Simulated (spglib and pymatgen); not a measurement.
```yaml
crystal:
  lattice:
    - [0.00000, 5.25020, 5.25020]
    - [5.25020, 0.00000, 5.25020]
    - [5.25020, 5.25020, 0.00000]
  atoms:
    - { symbol: Sc, position: [0.12500, 0.62500, 0.62500] }
    - { symbol: Sc, position: [0.62500, 0.62500, 0.12500] }
    - { symbol: Sc, position: [0.62500, 0.12500, 0.62500] }
    - { symbol: Sc, position: [0.62500, 0.62500, 0.62500] }
    - { symbol: Zn, position: [0.25000, 0.25000, 0.25000] }
    - { symbol: Zn, position: [0.00000, 0.00000, 0.00000] }
    - { symbol: S, position: [0.86183, 0.37939, 0.37939] }
    - { symbol: S, position: [0.87061, 0.87061, 0.38817] }
    - { symbol: S, position: [0.37939, 0.86183, 0.37939] }
    - { symbol: S, position: [0.87061, 0.87061, 0.87061] }
    - { symbol: S, position: [0.37939, 0.37939, 0.37939] }
    - { symbol: S, position: [0.87061, 0.38817, 0.87061] }
    - { symbol: S, position: [0.37939, 0.37939, 0.86183] }
    - { symbol: S, position: [0.38817, 0.87061, 0.87061] }
```

### Question
Give the reciprocal lattice vectors (with 2π) and the volume of the Brillouin zone.

### Answer
rows in 1/Å:
```
-0.5984   0.5984   0.5984
 0.5984  -0.5984   0.5984
 0.5984   0.5984  -0.5984
```

Zone volume 0.8570 Å⁻³.

### Question
Reduce the Γ-centred 8×8×8 Monkhorst–Pack mesh by symmetry and time reversal: how many points are left?

### Answer
29 of 512.

The structure is the DFT-relaxed one (GGA, GGA+U or r2SCAN) of Materials Project entry mp-1001012. By spglib and pymatgen, symprec 0.01 Å.
